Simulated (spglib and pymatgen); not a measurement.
# Nd2InRh2: one structure

An unreduced description of a crystal follows.

```cif
data_In2Nd4Rh4
_chemical_formula_sum 'In2 Nd4 Rh4'
_space_group_name_H-M_alt 'P 1'
_space_group_IT_number 1
_cell_length_a 11.45184
_cell_length_b 8.57822
_cell_length_c 8.57822
_cell_angle_alpha 77.420
_cell_angle_beta 41.490
_cell_angle_gamma 41.490
loop_
_space_group_symop_operation_xyz
  'x, y, z'
loop_
_atom_site_label
_atom_site_type_symbol
_atom_site_fract_x
_atom_site_fract_y
_atom_site_fract_z
_atom_site_occupancy
In1 In 0.77017 0.80468 0.38765 1
In2 In 0.77017 0.30468 0.88765 1
Nd1 Nd 0.11617 0.63168 0.71465 1
Nd2 Nd 0.42417 0.97768 0.06065 1
Nd3 Nd 0.77017 0.47768 0.21465 1
Nd4 Nd 0.77017 0.13168 0.56065 1
Rh1 Rh 0.00989 0.93482 0.01779 1
Rh2 Rh 0.53045 0.67454 0.75751 1
Rh3 Rh 0.27017 0.43482 0.25751 1
Rh4 Rh 0.27017 0.17454 0.51779 1
```

Task: Find the space group, the conventional cell and the occupied Wyckoff positions.

Result: Tetragonal, point group 4/mmm, Pearson symbol tP10; the primitive cell holds 10 atoms. Sites, in one of the equivalent choices of origin:

Space group P4/mbm (No. 127); a = 7.587 Å, b = 7.587 Å, c = 4.003 Å, α = 90.00°, β = 90.00°, γ = 90.00°

```
atom  site  symmetry       x       y       z
----  ----  --------  ------  ------  ------
Nd      4h      m.2m  0.1730  0.3270  0.5000
In      2a     4/m..  0.0000  0.0000  0.0000
Rh      4g      m.2m  0.3699  0.1301  0.0000
```

The structure is the DFT-relaxed one (GGA, GGA+U or r2SCAN) of Materials Project entry mp-646420. Analysis: spglib and pymatgen, 0.01 Å.
